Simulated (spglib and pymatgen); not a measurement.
```cif
data_F12Rb6Sc2
_chemical_formula_sum 'Rb6 Sc2 F12'
_space_group_name_H-M_alt 'P4/mnc'
_space_group_IT_number 128
_space_group_name_Hall '-P 4 2n'
_cell_length_a 6.38076
_cell_length_b 6.38076
_cell_length_c 9.42759
_cell_angle_alpha 90.000
_cell_angle_beta 90.000
_cell_angle_gamma 90.000
loop_
_atom_site_label
_atom_site_type_symbol
_atom_site_symmetry_multiplicity
_atom_site_Wyckoff_symbol
_atom_site_fract_x
_atom_site_fract_y
_atom_site_fract_z
_atom_site_occupancy
Rb1 Rb 4 d 0.00000 0.50000 0.25000 1
Rb2 Rb 2 b 0.00000 0.00000 0.50000 1
Sc1 Sc 2 a 0.00000 0.00000 0.00000 1
F1 F 8 h 0.13663 0.28596 0.00000 1
F2 F 4 e 0.00000 0.00000 0.21585 1
```

Task: Compute the powder pattern for Cu Kα1 radiation (λ = 1.54056 Å).

Result: Simulated powder pattern, Cu Kα1, λ = 1.54056 Å (kinematic, ideal powder, no thermal factors, no anomalous dispersion; the 30 strongest lines at most, above 1 %, up to 2θ = 90°):

```
2θ (°)  d (Å)  I/Imax (%)          hkl
------  -----  ----------  -----------
27.34   3.259         100        (112)
27.94   3.190          67        (200)
31.32   2.854         3.0        (210)
31.71   2.819         2.4        (103)
32.76   2.731         5.9        (211)
33.90   2.642          12        (202)
36.79   2.441         3.6        (212)
38.15   2.357          26        (004)
39.93   2.256          34        (220)
42.77   2.113         6.7        (213)
44.49   2.035         1.8        (222)
45.96   1.973         1.2        (311)
47.95   1.896          26        (204)
49.07   1.855          50        (312)
51.86   1.761         1.3        (303)
56.41   1.630          21        (224)
57.75   1.595         9.4        (400)
62.54   1.484          11        (116)
65.04   1.433         7.0        (332)
65.35   1.427          16        (420)
71.33   1.321         9.1        (404)
75.05   1.265         1.4  (431)+(501)
76.83   1.240          15        (316)
78.26   1.221          17        (424)
78.46   1.218         1.2        (217)
79.12   1.209         9.6        (512)
81.30   1.182         1.9  (433)+(503)
81.63   1.178         2.1        (008)
86.14   1.128         2.6        (440)
88.34   1.105         4.0        (208)
```

The structure is the DFT-relaxed one (GGA, GGA+U or r2SCAN) of Materials Project entry mp-1209282. Worked out with spglib and pymatgen to 0.01 Å.
